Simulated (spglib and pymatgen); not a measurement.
Simulated powder pattern, Cu Kα1, λ = 1.54056 Å (kinematic, ideal powder, no thermal factors, no anomalous dispersion; the 14 strongest lines at most, above 1 %, up to 2θ = 90°):

```json
[
 {"2θ (°)": "10.20", "I/Imax (%)": "57"},
 {"2θ (°)": "29.35", "I/Imax (%)": "44"},
 {"2θ (°)": "29.41", "I/Imax (%)": "100"},
 {"2θ (°)": "32.70", "I/Imax (%)": "87"},
 {"2θ (°)": "32.90", "I/Imax (%)": "80"},
 {"2θ (°)": "37.56", "I/Imax (%)": "50"},
 {"2θ (°)": "39.07", "I/Imax (%)": "22"},
 {"2θ (°)": "40.44", "I/Imax (%)": "59"},
 {"2θ (°)": "42.32", "I/Imax (%)": "52"},
 {"2θ (°)": "51.65", "I/Imax (%)": "29"},
 {"2θ (°)": "54.49", "I/Imax (%)": "41"},
 {"2θ (°)": "56.37", "I/Imax (%)": "31"},
 {"2θ (°)": "59.97", "I/Imax (%)": "37"},
 {"2θ (°)": "68.91", "I/Imax (%)": "24"}
]
```

**Question.** To which candidate does the pattern belong?
(A) Eu(GeIr)2, I4/mmm (No. 139), a = b = 4.1833 Å, c = 10.5432 Å, α = β = γ = 90.00°
(B) Eu(BIr)2, Fddd, origin choice 1 (No. 70), a = 6.0189 Å, b = 9.3804 Å, c = 10.7114 Å, α = β = γ = 90.00°
(C) Eu3(GeIr)4, I-43m (No. 217), a = b = c = 7.7298 Å, α = β = γ = 90.00°
(D) EuGe2Ir, Cmcm (No. 63), a = 4.4576 Å, b = 17.3350 Å, c = 4.2674 Å, α = β = γ = 90.00°

**Answer.** D, EuGe2Ir, Cmcm (No. 63), a = 4.4576 Å, b = 17.3350 Å, c = 4.2674 Å, α = β = γ = 90.00°

Other candidates: Eu(BIr)2, DFT-relaxed, Materials Project mp-20976; Eu3(GeIr)4, DFT-relaxed, Materials Project mp-1095238; Eu(GeIr)2, DFT-relaxed, Materials Project mp-570058.

The structure is the DFT-relaxed one (GGA, GGA+U or r2SCAN) of Materials Project entry mp-613206. (spglib and pymatgen; tolerance 0.01 Å.)
